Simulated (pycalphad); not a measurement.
## Effect of Cu content in Al-Cu

All values are pycalphad results on the COST 507 light-alloy database (1999) (1 atm), not direct measurements. The database dates from 1999; later assessments differ in places, in temperatures and in the compounds included. Amounts are mole fractions of atoms.

```csv
alloy,liquidus (°C),first solid,solidus (°C),phases at 377 °C
Al-26.37Cu (wt.%),?,?,548,?
Al-45.79Cu (wt.%),586,ALCU_THETA,548,"ALCU_THETA 0.80, FCC_A1 0.20"
Al-72.49Cu (wt.%),863,BCC_A2,625,"ALCU_ZETA 0.54, ALCU_ETA 0.46"
```

Question: Some entries are withheld; supply them.

Answer: 
- Al-26.37Cu (wt.%), liquidus (°C): 579
- Al-26.37Cu (wt.%), first solid: FCC_A1
- Al-26.37Cu (wt.%), phases at 377 °C: FCC_A1 0.61, ALCU_THETA 0.39

Database names, with the compositions (at.%) that they take in these runs: ALCU_THETA: Al 67 Cu 32; ALCU_ETA: Cu 50 Al 49; ALCU_ZETA: Cu 55 Al 45. FCC_A1 is fcc; BCC_A2 is bcc.
